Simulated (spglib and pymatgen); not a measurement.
Pr(AlZn)₂: a form to analyse

A powder of Pr(AlZn)2 is tetragonal.

Simulated powder pattern, Mo Kα, λ = 0.71073 Å (kinematic, ideal powder, no thermal factors, no anomalous dispersion; the 18 strongest lines at most, above 1 %, up to 2θ = 45°):

| 2θ (°) | I/Imax (%) |
|---|---|
| 7.48 | 30 |
| 13.74 | 69 |
| 14.87 | 100 |
| 15.66 | 90 |
| 19.48 | 60 |
| 20.89 | 11 |
| 21.18 | 63 |
| 24.59 | 50 |
| 27.68 | 21 |
| 28.93 | 49 |
| 31.02 | 14 |
| 31.56 | 11 |
| 31.96 | 23 |
| 35.11 | 13 |
| 36.25 | 15 |
| 37.36 | 13 |
| 40.47 | 16 |
| 41.47 | 9.1 |

Problem. What lattice and cell parameters give these lines?

Solution. Centring I, a = b = 4.202 Å, c = 10.890 Å, α = β = γ = 90.00°. Lines: 7.48° (002), 13.74° (110), 14.87° (103), 15.66° (112), 19.48° (200), 20.89° (202), 21.18° (105), 24.59° (213), 27.68° (220), 28.93° (215), 31.02° (310), 31.56° (303), 31.96° (312), 35.11° (305), 36.25° (208), 37.36° (323), 40.47° (325), 41.47° (228). The structure behind the pattern has space group I4/mmm (No. 139); the lines alone need not fix it.

The structure is the DFT-relaxed one (GGA, GGA+U or r2SCAN) of Materials Project entry mp-11846. Worked out with spglib and pymatgen to 0.01 Å.
